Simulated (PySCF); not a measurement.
Computed IR spectrum (relative IR intensity) of a molecule CH4GeO2. Geometry optimised at PBE-D3(BJ)/def2-SVP. The values are those of a single conformer. These are PBE-D3(BJ)/def2-SVP (PySCF) values and carry that method's errors. Frequencies are harmonic and unscaled.

ν (cm⁻¹): 55 (w), 112 (w), 202 (s), 372 (w), 627 (w), 669 (s), 752 (s), 806 (m), 839 (w), 905 (m), 1312 (w), 1752 (s), 2046 (s), 2098 (s), 2719 (vs), 3735 (m) (against the strongest line: vs over 80 %, s over 45 %, m over 15 %, w over 4 %, vw less)

Problem. Pick the molecule that these values belong to.
(A) C[O][Ge][OH]
(B) O=[C](O)[GeH3]
(C) O=[CH][GeH2][OH]
(D) O=C[O][GeH3]

Solution. C, O=[CH][GeH2][OH]
